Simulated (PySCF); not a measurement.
Gas-phase reaction: 3 ClF + 2 SiCl ⇌ SiCl3F + SiCl2F2

Energies from PySCF, thermal terms from the rigid-rotor harmonic-oscillator model, ideal gas at 1 bar. † marks an energy on the PBE0/def2-TZVP geometry and frequencies. MP2 and CCSD(T) freeze the core. Open shells (unrestricted): SiCl (multiplicity 2); the rest are closed-shell singlets. Spin-orbit splitting is ignored; it lowers the true energy and changes the entropy of SiCl. MP2 isn't extrapolated to the basis-set limit. CCSD(T) isn't extrapolated to the basis-set limit.

CCSD(T)/def2-TZVPP† gives ΔH°(298 K) = -2135 kJ.

What do r2SCAN/def2-TZVP†, MP2/def2-TZVPP†, ωB97X-V/def2-TZVP† give?

r2SCAN/def2-TZVP†: -2166 kJ; MP2/def2-TZVPP†: -2247 kJ; ωB97X-V/def2-TZVP†: -2149 kJ. For scale, ΔH°(298 K) is -2135 kJ at this level, -2136 kJ at ωB97M-V/def2-TZVP†, and runs from -2247 to -1715 kJ over the 20 levels computed.
